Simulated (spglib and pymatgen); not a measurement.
Er$_{3}$NiGe$_{2}$ structure problem

```
CELL_PARAMETERS angstrom
     11.21154     0.00000     0.00000
      0.00000     4.10567     0.00000
      0.00000     0.00000    11.13979
ATOMIC_POSITIONS crystal
  Er 0.05836 0.25000 0.37288
  Er 0.94164 0.75000 0.62712
  Er 0.44164 0.75000 0.87288
  Er 0.55836 0.25000 0.12712
  Er 0.22060 0.25000 0.69784
  Er 0.77940 0.75000 0.30216
  Er 0.27940 0.75000 0.19784
  Er 0.72060 0.25000 0.80216
  Er 0.38072 0.25000 0.44416
  Er 0.61928 0.75000 0.55584
  Er 0.11928 0.75000 0.94416
  Er 0.88072 0.25000 0.05584
  Ni 0.12894 0.25000 0.13371
  Ni 0.87106 0.75000 0.86629
  Ni 0.37106 0.75000 0.63371
  Ni 0.62894 0.25000 0.36629
  Ge 0.48288 0.25000 0.68755
  Ge 0.51712 0.75000 0.31245
  Ge 0.01712 0.75000 0.18755
  Ge 0.98288 0.25000 0.81245
  Ge 0.30763 0.25000 0.00417
  Ge 0.69237 0.75000 0.99583
  Ge 0.19237 0.75000 0.50417
  Ge 0.80763 0.25000 0.49583
```

**Question.** Write the same structure as an XYZ file.

**Answer.** 
```xyz
24
Lattice="11.2115 0.0000 0.0000 0.0000 4.1057 0.0000 0.0000 0.0000 11.1398" Properties=species:S:1:pos:R:3 pbc="T T T"
Er     0.6543     1.0264     4.1538
Er    10.5572     3.0793     6.9860
Er     4.9515     3.0793     9.7237
Er     6.2601     1.0264     1.4161
Er     2.4733     1.0264     7.7738
Er     8.7383     3.0793     3.3660
Er     3.1325     3.0793     2.2039
Er     8.0790     1.0264     8.9359
Er     4.2685     1.0264     4.9478
Er     6.9431     3.0793     6.1919
Er     1.3373     3.0793    10.5177
Er     9.8742     1.0264     0.6220
Ni     1.4456     1.0264     1.4895
Ni     9.7659     3.0793     9.6503
Ni     4.1602     3.0793     7.0594
Ni     7.0514     1.0264     4.0804
Ge     5.4138     1.0264     7.6592
Ge     5.7977     3.0793     3.4806
Ge     0.1919     3.0793     2.0893
Ge    11.0196     1.0264     9.0505
Ge     3.4490     1.0264     0.0465
Ge     7.7625     3.0793    11.0933
Ge     2.1568     3.0793     5.6163
Ge     9.0548     1.0264     5.5234
```

Coordinates from mp-1213162 of the Materials Project (computed, not measured). Analysis: spglib and pymatgen, 0.01 Å.
